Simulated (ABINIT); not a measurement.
## ABINIT on ZnS (P3m1, 4 atoms in the cell)

No slip was planted in this input, yet its SCF did not converge at the first settings. Method: DFT, PBEsol, plane waves, PAW (JTH v2.0 PBE PAW, files made for PBE).

Input as run:

```
# ZnS, JTH v2.0 PBE PAW
pp_dirpath "./"
pseudos "Zn.GGA_PBE-JTH.xml, S.GGA_PBE-JTH.xml"
acell 3.8009000247 3.8009000247 6.2287000000 Angstrom
rprim
         0.5000000000   -0.8660254038    0.0000000000
         0.5000000000    0.8660254038    0.0000000000
         0.0000000000    0.0000000000    1.0000000000
natom 4
ntypat 2
znucl 30 16
typat 1 1 2 2
xred
         0.6666666667    0.3333333333    0.5080270000
         0.3333333333    0.6666666667    0.0000000000
         0.6666666667    0.3333333333    0.8750000000
         0.3333333333    0.6666666667    0.3750000000
ecut 30 Ha
pawecutdg 60 Ha
pawxcdev 0
ixc -116133
occopt 3
tsmear 0.02 eV
nband 24
kptopt 1
ngkpt 3 3 2
nshiftk 1
shiftk 0 0 0
nstep 50
tolvrs 1.0e-10
prtwf 0
prtden 0
enunit 1
```

Output, abridged:

```
--- !BeginCycle
solver: {iscf: 17, nstep: 50, nline: 4, wfoptalg: 10, }
tolerances: {tolvrs: 1.00E-10, }
...

     iter   Etot(hartree)      deltaE(h)  residm     nres2
 ETOT  1  -147.52350867305    -1.475E+02 8.638E+00 1.621E+01
 ETOT  2  -149.38781282971    -1.864E+00 4.656E-01 2.379E+01
 ETOT  3  -149.33421706040     5.360E-02 3.766E-01 1.020E+01
 ETOT  4  -149.31974561565     1.447E-02 5.839E-02 1.302E+00
 ETOT  5  -149.32030361052    -5.580E-04 2.003E-02 7.430E-01
   [... 41 lines left out ...]
 ETOT 47  -149.32153613476    -1.401E-11 4.999E-06 1.060E-08
 ETOT 48  -149.32153613474     1.899E-11 1.459E-06 3.728E-09
 ETOT 49  -149.32153613477    -2.768E-11 6.005E-06 1.346E-08
 ETOT 50  -149.32153613476     9.322E-12 1.292E-06 9.665E-09

 Cartesian components of stress tensor (hartree/bohr^3)
  sigma(1 1)=  7.47708859E-06  sigma(3 2)=  0.00000000E+00
  sigma(2 2)=  7.47708848E-06  sigma(3 1)=  0.00000000E+00
  sigma(3 3)=  2.93433856E-05  sigma(2 1)=  0.00000000E+00
 scprqt:  WARNING -
  nstep=   50 was not enough SCF cycles to converge;
  density residual=  9.665E-09 exceeds tolvrs=  1.000E-10

 ----iterations are completed or convergence reached----

 reduced coordinates (array xred) for    4 atoms
       0.666666666700      0.333333333300      0.508027000000
       0.333333333367      0.666666666633      0.000000000000
       0.666666666700      0.333333333300      0.875000000000
   [... lines left out ...]
              =  3.800900024700  3.800900024700  6.228700000000 angstroms
 Fermi (or HOMO) energy (eV) =   6.52409   Average Vxc (eV)=  -9.59944
 Eigenvalues (   eV  ) for nkpt=   6  k points:
 prteigrs : prtvol=0 or 1, do not print more k-points.

--- !EnergyTerms
kinetic             :  2.20921054713020E+01
hartree             :  4.22782803726644E+01
xc                  : -1.07902588668984E+01
Ewald energy        : -9.23834601217156E+01
psp_core            :  1.57180076178853E+00
local_psp           : -1.48508735426002E+02
internal            : -1.49321560358000E+02
'-kT*entropy'       :  1.12895363117949E-15
total_energy        : -1.49321560358000E+02
total_energy_eV     : -4.06324629747569E+03
...

-Cartesian components of stress tensor (GPa)         [Pressure= -4.3443E-01 GPa]
- sigma(1 1)=  2.19983504E-01  sigma(3 2)=  0.00000000E+00
- sigma(2 2)=  2.19983501E-01  sigma(3 1)=  0.00000000E+00
- sigma(3 3)=  8.63312064E-01  sigma(2 1)=  0.00000000E+00

 Calculation completed.
```

### Question
Which changes of the SCF settings fix it?

### Answer
One answer among several that fit: Convergence came with: istwfk: default → *1; wfoptalg: default → 1; paral_kgb: default → 1; iscf: default → 4; diemix: default → 0.2; tsmear: 0.02 eV → 0.2 eV. They agree within 1 meV/atom.

| change | ending | iterations | energy (eV/atom) | net moment (μB/atom) |
|---|---|---|---|---|
| istwfk: default → *1; wfoptalg: default → 1; paral_kgb: default → 1 | converged | 43 | -1015.8115 | – |
| npulayit: default → 15 | not converged | 50 | – | – |
| iscf: default → 4 | converged | 45 | -1015.8115 | – |
| diemix: default → 0.2 | converged | 40 | -1015.8115 | – |
| tsmear: 0.02 eV → 0.2 eV | converged | 41 | -1015.8116 | – |

The starting cell has typed, rounded lattice constants, without a prior relaxation at this level. Its lattice was rescaled by up to half a per cent. One atom was moved a little off its site on purpose.
